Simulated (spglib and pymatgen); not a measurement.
```yaml
crystal:
  lattice:
    - [1.50659, 0.86983, 5.39905]
    - [-1.50659, 0.86983, 5.39905]
    - [0.00000, -1.73966, 5.39905]
  atoms:
    - { symbol: Na, position: [0.00000, 0.00000, 0.00000] }
    - { symbol: Ti, position: [0.50000, 0.50000, 0.50000] }
    - { symbol: O, position: [0.76381, 0.76381, 0.76381] }
    - { symbol: O, position: [0.23619, 0.23619, 0.23619] }
```

Problem. Compute the reciprocal basis b1, b2, b3 (a_i·b_j = 2π δ_ij).

Solution. rows in 1/Å:
```
 2.0852   1.2039   0.3879
-2.0852   1.2039   0.3879
 0.0000  -2.4078   0.3879
```

Zone volume 5.843 Å⁻³.

Problem. How many irreducible k-points remain of a Γ-centred 10×10×10 mesh, with time reversal?

Solution. 116 of 1000.

Problem. Give a standard band path and its points in this reciprocal basis.

Solution. One answer among several that fit: the path of Hinuma et al. (seekpath, lattice type hR1): Γ–T, T–H_2, H_0–L, L–Γ, Γ–S_0, S_2–F, F–Γ.

| point | k1 | k2 | k3 |
|---|---|---|---|
| Γ | 0.0000 | 0.0000 | 0.0000 |
| T | 0.5000 | 0.5000 | 0.5000 |
| H_2 | 0.8160 | 0.1840 | 0.5000 |
| H_0 | 0.5000 | -0.1840 | 0.1840 |
| L | 0.5000 | 0.0000 | 0.0000 |
| S_0 | 0.3420 | -0.3420 | 0.0000 |
| S_2 | 0.6580 | 0.0000 | 0.3420 |
| F | 0.5000 | 0.0000 | 0.5000 |

The structure is the DFT-relaxed one (GGA, GGA+U or r2SCAN) of Materials Project entry mp-7002. Analysis: spglib and pymatgen, 0.01 Å.
